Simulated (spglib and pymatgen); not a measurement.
## Yb₂CoTe₂(SO₇)₂: a form to analyse

```yaml
crystal:
  lattice:
    - [5.33862, 0.00000, 0.00000]
    - [-0.60091, 7.90713, 0.00000]
    - [-2.63024, -3.37421, 7.03467]
  atoms:
    - { symbol: Yb, position: [0.15830, 0.23340, 0.51370] }
    - { symbol: Yb, position: [0.84170, 0.76660, 0.48630] }
    - { symbol: Co, position: [0.50000, 0.50000, 0.00000] }
    - { symbol: Te, position: [0.10790, 0.77030, 0.14200] }
    - { symbol: Te, position: [0.89210, 0.22970, 0.85800] }
    - { symbol: S, position: [0.57380, 0.27150, 0.26070] }
    - { symbol: S, position: [0.42620, 0.72850, 0.73930] }
    - { symbol: O, position: [0.35430, 0.17350, 0.28800] }
    - { symbol: O, position: [0.64570, 0.82650, 0.71200] }
    - { symbol: O, position: [0.29510, 0.54240, 0.58010] }
    - { symbol: O, position: [0.70490, 0.45760, 0.41990] }
    - { symbol: O, position: [0.77900, 0.15970, 0.23770] }
    - { symbol: O, position: [0.22100, 0.84030, 0.76230] }
    - { symbol: O, position: [0.43890, 0.29030, 0.07630] }
    - { symbol: O, position: [0.56110, 0.70970, 0.92370] }
    - { symbol: O, position: [0.87170, 0.56320, 0.14190] }
    - { symbol: O, position: [0.12830, 0.43680, 0.85810] }
    - { symbol: O, position: [0.43460, 0.67820, 0.21290] }
    - { symbol: O, position: [0.56540, 0.32180, 0.78710] }
    - { symbol: O, position: [0.13460, 0.91070, 0.38850] }
    - { symbol: O, position: [0.86540, 0.08930, 0.61150] }
```

Determine the space group and list the independent atoms.

Triclinic, point group -1, Pearson symbol aP21; the primitive cell holds 21 atoms. Sites, in one of the equivalent choices of origin:

Space group P-1 (No. 2); a = 5.3386 Å, b = 7.9299 Å, c = 8.2335 Å, α = 112.61°, β = 108.63°, γ = 94.35°

```tsv
atom	site	symmetry	x	y	z
Yb	2i	1	0.1583	0.2334	0.5137
Co	1e	-1	0.5000	0.5000	0.0000
Te	2i	1	0.1079	0.7703	0.1420
S	2i	1	0.5738	0.2715	0.2607
O	2i	1	0.3543	0.1735	0.2880
O	2i	1	0.2951	0.5424	0.5801
O	2i	1	0.7790	0.1597	0.2377
O	2i	1	0.4389	0.2903	0.0763
O	2i	1	0.1283	0.4368	0.8581
O	2i	1	0.4346	0.6782	0.2129
O	2i	1	0.1346	0.9107	0.3885
```

Structure: Materials Project mp-1190633, relaxed with DFT. (spglib and pymatgen; tolerance 0.01 Å.)
